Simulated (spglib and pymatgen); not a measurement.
**ErSnGe: one structure**

Here is the system:

```yaml
crystal:
  lattice:
    - [2.09746, -8.18104, 0.00000]
    - [2.09746, 8.18104, 0.00000]
    - [0.00000, 0.00000, 4.03204]
  atoms:
    - { symbol: Er, position: [0.90491, 0.09509, 0.75000] }
    - { symbol: Er, position: [0.09509, 0.90491, 0.25000] }
    - { symbol: Sn, position: [0.25622, 0.74378, 0.75000] }
    - { symbol: Sn, position: [0.74378, 0.25622, 0.25000] }
    - { symbol: Ge, position: [0.55173, 0.44827, 0.75000] }
    - { symbol: Ge, position: [0.44827, 0.55173, 0.25000] }
```

### Question
Determine the space group and list the independent atoms.

### Answer
Orthorhombic, point group mmm, Pearson symbol oS12; the primitive cell holds 6 atoms. Sites, in one of the equivalent choices of origin:

Space group Cmcm (No. 63); a = 4.1949 Å, b = 16.3621 Å, c = 4.0320 Å, α = β = γ = 90.00°

```tsv
atom	site	symmetry	x	y	z
Er	4c	m2m	0.0000	0.0951	0.2500
Sn	4c	m2m	0.0000	0.7438	0.2500
Ge	4c	m2m	0.0000	0.4483	0.2500
```

Coordinates from mp-1071492 of the Materials Project (computed, not measured). (spglib and pymatgen; tolerance 0.01 Å.)
